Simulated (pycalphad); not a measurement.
An equivalent pycalphad script:

```python
from pycalphad import Database, equilibrium, calculate, variables as v
import numpy as np
db = Database('COST507.tdb')
comps = ['TA', 'AL', 'VA']
phases = ['AL3M_D022', 'AL3TA2_H', 'AL3TA2_L', 'BCC_A2', 'FCC_A1', 'LIQUID', 'SIGMA']
eq = equilibrium(db, comps, phases, {v.X('AL'): 0.118, v.T: np.arange(3050, 499, -100), v.P: 101325, v.N: 1}, output=['HM', 'SM'])
```

Source of the numbers: pycalphad with the COST 507 light-alloy database (1999); pressure 1 atm. No gas phase is included, though pure Al would boil below 3050 K. The data set is of 1999 and partly superseded. Phase fractions are per mole of atoms. Kinetics are ignored, which matters at the lower temperatures.

Results at three of the temperatures:

```
T = 1550.00 K, P = 101325 Pa, N = 1 mol of atoms
G = -104571 J/mol, H = 26020 J/mol, S = 84.25 J/(mol K)  (SER reference)
chemical potentials (J/mol): Ta -99334, Al -143718
phase             fraction      x(Ta)      x(Al)
BCC_A2              0.6730     0.9556     0.0444
SIGMA               0.3270     0.7306     0.2694
```

```
T = 1350.00 K, P = 101325 Pa, N = 1 mol of atoms
G = -88139 J/mol, H = 19855 J/mol, S = 80.00 J/(mol K)  (SER reference)
chemical potentials (J/mol): Ta -82324, Al -131604
phase             fraction      x(Ta)      x(Al)
BCC_A2              0.6328     0.9691     0.0309
SIGMA               0.3672     0.7319     0.2681
```

```
T = 650.00 K, P = 101325 Pa, N = 1 mol of atoms
G = -38764 J/mol, H = -470 J/mol, S = 58.91 J/(mol K)  (SER reference)
chemical potentials (J/mol): Ta -30953, Al -97150
phase             fraction      x(Ta)      x(Al)
BCC_A2              0.5631     0.9974     0.0026
SIGMA               0.4369     0.7333     0.2667
```

Changes of the phase set, refined by bisection:

| T (K) | phases above | phases below |
|---|---|---|
| 2285.6 | bcc + liquid | bcc |
| 2241.0 | bcc | bcc + SIGMA |

Database names, with the compositions (at.%) that they take in these runs: SIGMA: Ta 72 Al 27. BCC_A2 is bcc.
